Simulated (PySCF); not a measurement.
Gas-phase reaction: 2 AuF + H₂ ⇌ Au₂ + 2 HF

Method: PySCF energies (xtb for GFN2) plus ideal-gas RRHO corrections (1 bar). † marks an energy on the PBE0/def2-TZVP geometry and frequencies; other levels use their own. MP2 and CCSD(T) freeze the core. All species are closed-shell singlets. B3LYP is the form with VWN-RPA correlation. Au: scalar-relativistic def2 core potential, no spin-orbit coupling. MP2 isn't extrapolated to the basis-set limit. CCSD(T) isn't extrapolated to the basis-set limit. Warning, large T1 diagnostic: Au₂, AuF (CCSD(T)/def2-SVP†).

```tsv
level	ΔH°(298 K), kJ
B3LYP/def2-TZVP†	-317
BLYP/def2-TZVP†	-291
CCSD(T)/def2-SVP†	…
GFN2-xTB	…
MP2/def2-SVP†	-409
PBE0/def2-SVP†	-317
r2SCAN/def2-TZVP†	…
```

Question: What belongs in the gaps?

Answer: 
- CCSD(T)/def2-SVP†, ΔH°(298 K), kJ: -343
- GFN2-xTB, ΔH°(298 K), kJ: -119
- r2SCAN/def2-TZVP†, ΔH°(298 K), kJ: -312
